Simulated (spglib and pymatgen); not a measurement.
An unreduced description of a crystal follows.

```
CELL_PARAMETERS angstrom
      6.76446    -5.75651    -1.65010
      6.27401     0.58457    -1.05078
     -2.11547    -3.82200     4.66114
ATOMIC_POSITIONS crystal
  Cu 0.66532 0.85101 0.45941
  Cu 0.66532 0.35101 0.45941
  Cu 0.16532 0.85101 0.45941
  Cu 0.16532 0.35101 0.95941
  Cu 0.16532 0.35101 0.45941
  Cu 0.66532 0.35101 0.95941
  Mn 0.66532 0.85101 0.95941
  O  0.08427 0.29241 0.68011
  O  0.52567 0.40961 0.23871
  O  0.80497 0.85101 0.68011
  O  0.24637 0.40961 0.23871
  O  0.80497 0.85101 0.23871
  O  0.80497 0.29241 0.68011
  O  0.52567 0.85101 0.68011
  O  0.52567 0.85101 0.23871
```

Task: Reduce this cell to its standard setting and name the space group.

Result: Cubic, point group m-3m, Pearson symbol cF60; the primitive cell holds 15 atoms. Sites, in one of the equivalent choices of origin:

Space group Fm-3m (No. 225); a = b = c = 9.0343 Å, α = β = γ = 90.00°

```tsv
atom	site	symmetry	x	y	z
Mn	4a	m-3m	0.0000	0.0000	0.0000
Cu	24d	m.mm	0.0000	0.2500	0.2500
O	32f	.3m	0.1397	0.1397	0.1397
```

Structure: Materials Project mp-754068, relaxed with DFT. Analysis: spglib and pymatgen, 0.01 Å.
